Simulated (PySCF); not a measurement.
Gas-phase reaction: C4H10 (isobutane) → C4H6 (butadiene) + 4 H

Method: PySCF energies (xtb for GFN2) plus ideal-gas RRHO corrections (1 bar). Table values come from the NASA 1993 polynomials. † marks an energy on the PBE0/def2-TZVP geometry and frequencies; other levels use their own. MP2 freezes the core. Open shells (unrestricted): H (multiplicity 2); the rest are closed-shell singlets. GFN2 has no spin-polarisation term. B3LYP is the form with VWN-RPA correlation. MP2 isn't extrapolated to the basis-set limit; its ΔH°(298 K) is 1056.1 kJ in def2-SVP and 1080.2 kJ in def2-TZVPP. The harmonic model lacks anharmonicity and excited electronic states, which grow with temperature; levels with a mode under 35 cm⁻¹ are left out. Internal rotation in C4H10 (isobutane), C4H6 (butadiene) is treated as a harmonic vibration of one conformer, which makes the entropy rough.

```tsv
level	ΔH°(298 K), kJ	minus table	ΔG°(600 K), kJ
table	1117.0	-	844.4
B3LYP/def2-TZVP†	1094.6	-22.4	822.2
BLYP/def2-TZVP†	1053.3	-63.7	780.9
GFN2-xTB	1317.1	200.1	1043.9
HF/def2-TZVP†	890.3	-226.7	617.9
M06-2X/def2-TZVP†	1108.4	-8.6	836.0
MP2/def2-TZVPP†	1080.2	-36.8	807.7
r2SCAN/def2-TZVP†	1102.8	-14.2	830.3
ωB97M-V/def2-TZVP†	1118.4	1.4	846.0
```
